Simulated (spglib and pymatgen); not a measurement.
**LuI3 structure problem**

Space group P6₃/mmc (No. 194); a = b = 11.125 Å, c = 3.915 Å, α = β = 90.00°, γ = 120.00°

```tsv
atom	site	symmetry	x	y	z
Lu	2d	-6m2	0.6667	0.3333	0.2500
I	6h	mm2	0.2157	0.4313	0.2500
```

Which reflections appear in the electron diffraction pattern down [001]?

one of each Friedel pair, out to 0.27 1/Å (kinematic intensities, thin crystal, no double diffraction; above 0.5 % of the strongest):

```json
[
 {"hkl": "100", "g (1/Å)": "0.104", "d (Å)": "9.635", "I (%)": "34"},
 {"hkl": "1 -1 0", "g (1/Å)": "0.104", "d (Å)": "9.635", "I (%)": "34"},
 {"hkl": "010", "g (1/Å)": "0.104", "d (Å)": "9.635", "I (%)": "34"},
 {"hkl": "2 -1 0", "g (1/Å)": "0.180", "d (Å)": "5.563", "I (%)": "20"},
 {"hkl": "110", "g (1/Å)": "0.180", "d (Å)": "5.563", "I (%)": "20"},
 {"hkl": "1 -2 0", "g (1/Å)": "0.180", "d (Å)": "5.563", "I (%)": "20"},
 {"hkl": "200", "g (1/Å)": "0.208", "d (Å)": "4.817", "I (%)": "67"},
 {"hkl": "2 -2 0", "g (1/Å)": "0.208", "d (Å)": "4.817", "I (%)": "67"},
 {"hkl": "020", "g (1/Å)": "0.208", "d (Å)": "4.817", "I (%)": "67"},
 {"hkl": "3 -1 0", "g (1/Å)": "0.275", "d (Å)": "3.642", "I (%)": "27"},
 {"hkl": "3 -2 0", "g (1/Å)": "0.275", "d (Å)": "3.642", "I (%)": "27"},
 {"hkl": "210", "g (1/Å)": "0.275", "d (Å)": "3.642", "I (%)": "27"},
 {"hkl": "2 -3 0", "g (1/Å)": "0.275", "d (Å)": "3.642", "I (%)": "27"},
 {"hkl": "120", "g (1/Å)": "0.275", "d (Å)": "3.642", "I (%)": "27"},
 {"hkl": "1 -3 0", "g (1/Å)": "0.275", "d (Å)": "3.642", "I (%)": "27"}
]
```

The structure is the DFT-relaxed one (GGA, GGA+U or r2SCAN) of Materials Project entry mp-865521. Analysis: spglib and pymatgen, 0.01 Å.
